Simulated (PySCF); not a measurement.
Gas-phase reaction: Al + 3 AlCl3.H2O = 3 AlHCl2 + Al(OH)3 + 3 Cl

Energies from PySCF, thermal terms from the rigid-rotor harmonic-oscillator model, ideal gas at 1 bar. † marks an energy on the PBE0/def2-TZVP geometry and frequencies. MP2 and CCSD(T) freeze the core. Open shells (unrestricted): Al (multiplicity 2, electronic degeneracy 6), Cl (multiplicity 2, electronic degeneracy 6); the rest are closed-shell singlets. Spin-orbit splitting is ignored; it lowers the true energy and changes the entropy of Al, Cl. Adducts (AlCl3.H2O) have no counterpoise correction, and HF, PBE, BLYP, B3LYP and PBE0 lack dispersion. AlCl3.H2O, AlHCl2, Al(OH)3: computed as isolated molecules; such fragments, hydroxides, amides, oligomers or adducts are transient or little studied in the gas. MP2 isn't extrapolated to the basis-set limit; its ΔH°(298 K) is 809.2 kJ in def2-SVP and 809.4 kJ in def2-TZVPP. CCSD(T) isn't extrapolated to the basis-set limit; its ΔH°(298 K) is 778.4 kJ in def2-SVP and 766.4 kJ in def2-TZVPP. The harmonic model lacks anharmonicity and excited electronic states, which grow with temperature; levels with a mode under 35 cm⁻¹ are left out. Soft modes under 120 cm⁻¹ make the harmonic entropy rough for AlCl3.H2O.

| level | ΔE electronic, kJ | ΔH°(298 K), kJ | ΔS°(298 K), J/K | ΔG°(600 K), kJ |
|---|---|---|---|---|
| CCSD(T)/def2-TZVPP† | 817 | 766 | 378 | 541 |
| M06-2X/def2-TZVP† | 861 | 811 | 378 | 585 |
| MP2/def2-TZVPP† | 860 | 809 | 378 | 584 |
| PBE0/def2-SVP† | 910 | 860 | 378 | 635 |
| r2SCAN/def2-TZVP† | 843 | 793 | 378 | 567 |
ΔH° is lowest at CCSD(T)/def2-TZVPP† and highest at PBE0/def2-SVP†. No reference value is set beside these.
